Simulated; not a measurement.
A run for the program: U-B3LYP/cc-pVTZ on CHF3 (SMILES FC(F)F), a point of a bond scan (R = 1.908 Å).

Input for the program:
```yaml
crystal:
  periodic: [false, false, false]
  atoms:
    - {symbol: F, position_ang: [1.11385345, -0.58534346, -0.10253967]}
    - {symbol: C, position_ang: [0.00642121, 0.02741019, 0.33826931]}
    - {symbol: F, position_ang: [-1.05857462, -0.68586080, -0.05315646]}
    - {symbol: F, position_ang: [-0.06256475, 1.24010295, -0.22812539]}
    - {symbol: H, position_ang: [0.04251444, 0.18148106, 2.23965917]}
basis:
  gaussian:
    orbitals: cc-pVTZ
hamiltonian:
  xc: {name: B3LYP}
magnetization: {spin_polarized: true, initial_magnetization: 0}
```

Program output:

```
WARN dft: RAYON_NUM_THREADS=1 ignored (pool sized by the plan → 1); use --threads N
Functional definition: B3LYP
integrals: 0.04 GiB planned
662 factors; their error is unknown
mean field: 0.50 GiB planned
mean field evaluation 1: about -9202.3429 eV, gradient 2.9e1 eV
mean field evaluation 2: about -9198.8786 eV, gradient 4.7e1 eV
mean field evaluation 4: about -9204.4051 eV, gradient 1.0e0 eV
mean field evaluation 8: about -9204.3981 eV, gradient 3.1e-2 eV
mean field evaluation 16: about -9204.3981 eV, gradient 4.0e-5 eV
mean field -9204.39814341 eV, -338.2553928052 hartree, gradient 5.7e-6 eV, S^2 0.000000; 1 other end points of the search recorded, 0 dependent functions left out
reference -9204.39829594 eV, -338.2553984104 hartree; 17, 17 occupied and 117, 117 virtual orbitals, 662 factors
Total energy: -9204.39829594 eV, -338.2553984104 hartree
```

The run converged.

Cost: about 4 core-seconds (a rough figure).
